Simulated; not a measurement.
Time series of an NVE run of Be, cell Be180, brought to this temperature after a much hotter stage [in the run: it was liquid; density 1.59 g/cm³, volume +16 % from the start crystal's]. All values below come from PBE (plane waves, PAW). Free energies are counted from the first row's. On the run's last frame a denser k-mesh moved the forces by 0.035 eV/Å rms, the static pressure by 0.00 GPa and the free energy by 1 meV/atom, which is about how far such values are converged.

```json
[
 {"t (fs)": "0.0", "F − F0 (eV)": "0.000", "E_kin (eV)": "38.038", "P (GPa)": "1.21"},
 {"t (fs)": "54.0", "F − F0 (eV)": "0.363", "E_kin (eV)": "37.669", "P (GPa)": "0.64"},
 {"t (fs)": "108.0", "F − F0 (eV)": "-2.337", "E_kin (eV)": "40.345", "P (GPa)": "0.35"},
 {"t (fs)": "162.0", "F − F0 (eV)": "-2.855", "E_kin (eV)": "40.880", "P (GPa)": "0.30"},
 {"t (fs)": "216.0", "F − F0 (eV)": "-0.448", "E_kin (eV)": "38.486", "P (GPa)": "0.65"},
 {"t (fs)": "270.0", "F − F0 (eV)": "-0.471", "E_kin (eV)": "38.507", "P (GPa)": "1.04"},
 {"t (fs)": "324.0", "F − F0 (eV)": "-4.357", "E_kin (eV)": "42.369", "P (GPa)": "-0.06"},
 {"t (fs)": "378.0", "F − F0 (eV)": "-2.263", "E_kin (eV)": "40.278", "P (GPa)": "0.52"},
 {"t (fs)": "432.0", "F − F0 (eV)": "0.947", "E_kin (eV)": "37.092", "P (GPa)": "0.33"},
 {"t (fs)": "486.0", "F − F0 (eV)": "0.105", "E_kin (eV)": "37.930", "P (GPa)": "0.81"},
 {"t (fs)": "540.0", "F − F0 (eV)": "-3.147", "E_kin (eV)": "41.161", "P (GPa)": "0.26"},
 {"t (fs)": "594.0", "F − F0 (eV)": "-1.208", "E_kin (eV)": "39.230", "P (GPa)": "0.11"},
 {"t (fs)": "648.0", "F − F0 (eV)": "0.748", "E_kin (eV)": "37.288", "P (GPa)": "0.31"},
 {"t (fs)": "702.0", "F − F0 (eV)": "-4.287", "E_kin (eV)": "42.294", "P (GPa)": "0.58"},
 {"t (fs)": "756.0", "F − F0 (eV)": "-2.474", "E_kin (eV)": "40.485", "P (GPa)": "0.43"},
 {"t (fs)": "810.0", "F − F0 (eV)": "-0.482", "E_kin (eV)": "38.512", "P (GPa)": "0.68"},
 {"t (fs)": "864.0", "F − F0 (eV)": "-4.285", "E_kin (eV)": "42.303", "P (GPa)": "0.04"},
 {"t (fs)": "918.0", "F − F0 (eV)": "-0.971", "E_kin (eV)": "39.001", "P (GPa)": "0.70"},
 {"t (fs)": "972.0", "F − F0 (eV)": "-2.377", "E_kin (eV)": "40.399", "P (GPa)": "0.46"},
 {"t (fs)": "1026.0", "F − F0 (eV)": "-3.591", "E_kin (eV)": "41.606", "P (GPa)": "0.65"},
 {"t (fs)": "1080.0", "F − F0 (eV)": "-1.550", "E_kin (eV)": "39.566", "P (GPa)": "1.40"},
 {"t (fs)": "1134.0", "F − F0 (eV)": "-5.070", "E_kin (eV)": "43.086", "P (GPa)": "0.23"},
 {"t (fs)": "1188.0", "F − F0 (eV)": "-3.074", "E_kin (eV)": "41.084", "P (GPa)": "0.69"},
 {"t (fs)": "1242.0", "F − F0 (eV)": "-1.823", "E_kin (eV)": "39.847", "P (GPa)": "0.89"},
 {"t (fs)": "1296.0", "F − F0 (eV)": "-0.568", "E_kin (eV)": "38.589", "P (GPa)": "1.25"},
 {"t (fs)": "1350.0", "F − F0 (eV)": "-2.767", "E_kin (eV)": "40.780", "P (GPa)": "0.08"},
 {"t (fs)": "1404.0", "F − F0 (eV)": "-0.581", "E_kin (eV)": "38.619", "P (GPa)": "0.02"},
 {"t (fs)": "1458.0", "F − F0 (eV)": "-2.367", "E_kin (eV)": "40.401", "P (GPa)": "0.35"},
 {"t (fs)": "1512.0", "F − F0 (eV)": "-1.843", "E_kin (eV)": "39.878", "P (GPa)": "0.17"},
 {"t (fs)": "1566.0", "F − F0 (eV)": "-2.379", "E_kin (eV)": "40.398", "P (GPa)": "0.44"},
 {"t (fs)": "1620.0", "F − F0 (eV)": "-0.294", "E_kin (eV)": "38.323", "P (GPa)": "1.04"},
 {"t (fs)": "1674.0", "F − F0 (eV)": "-0.769", "E_kin (eV)": "38.805", "P (GPa)": "1.02"},
 {"t (fs)": "1728.0", "F − F0 (eV)": "-3.737", "E_kin (eV)": "41.751", "P (GPa)": "0.51"},
 {"t (fs)": "1782.0", "F − F0 (eV)": "-2.350", "E_kin (eV)": "40.377", "P (GPa)": "0.99"},
 {"t (fs)": "1836.0", "F − F0 (eV)": "-4.961", "E_kin (eV)": "42.978", "P (GPa)": "0.00"},
 {"t (fs)": "1890.0", "F − F0 (eV)": "-1.301", "E_kin (eV)": "39.329", "P (GPa)": "0.73"},
 {"t (fs)": "1944.0", "F − F0 (eV)": "0.525", "E_kin (eV)": "37.510", "P (GPa)": "0.27"},
 {"t (fs)": "1998.0", "F − F0 (eV)": "-2.948", "E_kin (eV)": "40.970", "P (GPa)": "0.28"},
 {"t (fs)": "2052.0", "F − F0 (eV)": "-0.024", "E_kin (eV)": "38.069", "P (GPa)": "0.57"},
 {"t (fs)": "2106.0", "F − F0 (eV)": "-2.842", "E_kin (eV)": "40.867", "P (GPa)": "-0.17"},
 {"t (fs)": "2160.0", "F − F0 (eV)": "-5.843", "E_kin (eV)": "43.859", "P (GPa)": "-0.54"},
 {"t (fs)": "2214.0", "F − F0 (eV)": "-1.078", "E_kin (eV)": "39.116", "P (GPa)": "0.35"},
 {"t (fs)": "2268.0", "F − F0 (eV)": "-1.333", "E_kin (eV)": "39.356", "P (GPa)": "0.39"},
 {"t (fs)": "2322.0", "F − F0 (eV)": "-3.895", "E_kin (eV)": "41.899", "P (GPa)": "0.16"},
 {"t (fs)": "2376.0", "F − F0 (eV)": "-3.371", "E_kin (eV)": "41.395", "P (GPa)": "1.01"},
 {"t (fs)": "2430.0", "F − F0 (eV)": "-2.363", "E_kin (eV)": "40.387", "P (GPa)": "0.42"},
 {"t (fs)": "2484.0", "F − F0 (eV)": "-4.141", "E_kin (eV)": "42.162", "P (GPa)": "-0.52"},
 {"t (fs)": "2538.0", "F − F0 (eV)": "-0.605", "E_kin (eV)": "38.631", "P (GPa)": "0.51"},
 {"t (fs)": "2592.0", "F − F0 (eV)": "-0.507", "E_kin (eV)": "38.531", "P (GPa)": "0.69"},
 {"t (fs)": "2646.0", "F − F0 (eV)": "-6.152", "E_kin (eV)": "44.155", "P (GPa)": "-0.64"},
 {"t (fs)": "2700.0", "F − F0 (eV)": "-2.921", "E_kin (eV)": "40.950", "P (GPa)": "0.32"},
 {"t (fs)": "2754.0", "F − F0 (eV)": "-4.754", "E_kin (eV)": "42.766", "P (GPa)": "0.84"},
 {"t (fs)": "2808.0", "F − F0 (eV)": "-1.388", "E_kin (eV)": "39.424", "P (GPa)": "0.51"},
 {"t (fs)": "2862.0", "F − F0 (eV)": "2.345", "E_kin (eV)": "35.710", "P (GPa)": "1.56"},
 {"t (fs)": "2916.0", "F − F0 (eV)": "-1.423", "E_kin (eV)": "39.463", "P (GPa)": "0.54"},
 {"t (fs)": "2970.0", "F − F0 (eV)": "-1.013", "E_kin (eV)": "39.040", "P (GPa)": "0.84"},
 {"t (fs)": "3024.0", "F − F0 (eV)": "-1.024", "E_kin (eV)": "39.054", "P (GPa)": "1.38"},
 {"t (fs)": "3078.0", "F − F0 (eV)": "0.174", "E_kin (eV)": "37.867", "P (GPa)": "0.85"},
 {"t (fs)": "3132.0", "F − F0 (eV)": "-0.499", "E_kin (eV)": "38.526", "P (GPa)": "0.42"},
 {"t (fs)": "3186.0", "F − F0 (eV)": "0.900", "E_kin (eV)": "37.130", "P (GPa)": "0.68"},
 {"t (fs)": "3240.0", "F − F0 (eV)": "1.709", "E_kin (eV)": "36.331", "P (GPa)": "1.06"},
 {"t (fs)": "3294.0", "F − F0 (eV)": "-2.733", "E_kin (eV)": "40.774", "P (GPa)": "0.13"},
 {"t (fs)": "3348.0", "F − F0 (eV)": "0.088", "E_kin (eV)": "37.952", "P (GPa)": "0.91"},
 {"t (fs)": "3402.0", "F − F0 (eV)": "-0.623", "E_kin (eV)": "38.650", "P (GPa)": "0.70"},
 {"t (fs)": "3456.0", "F − F0 (eV)": "0.566", "E_kin (eV)": "37.475", "P (GPa)": "0.70"},
 {"t (fs)": "3510.0", "F − F0 (eV)": "-4.751", "E_kin (eV)": "42.763", "P (GPa)": "0.17"},
 {"t (fs)": "3564.0", "F − F0 (eV)": "-0.046", "E_kin (eV)": "38.077", "P (GPa)": "0.65"},
 {"t (fs)": "3618.0", "F − F0 (eV)": "-2.812", "E_kin (eV)": "40.850", "P (GPa)": "0.23"},
 {"t (fs)": "3672.0", "F − F0 (eV)": "-1.947", "E_kin (eV)": "39.965", "P (GPa)": "0.41"},
 {"t (fs)": "3726.0", "F − F0 (eV)": "-2.297", "E_kin (eV)": "40.322", "P (GPa)": "0.20"},
 {"t (fs)": "3780.0", "F − F0 (eV)": "-2.136", "E_kin (eV)": "40.166", "P (GPa)": "0.41"}
]
```

Estimate the mean temperature and pressure of the run and judge its energy conservation.

With 3N − 3 = 537 degrees of freedom, T = 2⟨E_kin⟩/((3N − 3)k_B) = 1716 ± 5 K over all steps; mean pressure 0.52 ± 0.03 GPa; F + E_kin drifts by 0.01 meV/atom per ps, negligible against the kinetic energy of 221 meV/atom.
